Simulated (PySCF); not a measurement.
Gas-phase reaction: GaH + H₂O → GaOH + 2 H

Energies from PySCF, thermal terms from the rigid-rotor harmonic-oscillator model, ideal gas at 1 bar. † marks an energy on the PBE0/def2-TZVP geometry and frequencies; other levels use their own. 6-31G* has spherical d functions here. Open shells (unrestricted): H (multiplicity 2); the rest are closed-shell singlets. Ga: all electrons, no relativistic terms. GaH, GaOH: computed as isolated molecules; such fragments, hydroxides, amides, oligomers or adducts are transient or little studied in the gas.

PBE0/def2-QZVP† gives ΔH°(298 K) = 297 kJ.

What do HF/6-31G*, ωB97M-V/def2-TZVP†, r2SCAN/def2-TZVP† give?

HF/6-31G*: 212 kJ; ωB97M-V/def2-TZVP†: 303 kJ; r2SCAN/def2-TZVP†: 288 kJ. For scale, ΔH°(298 K) is 297 kJ at this level, 303 kJ at ωB97M-V/def2-TZVP†, and runs from 212 to 314 kJ over the 19 levels computed.
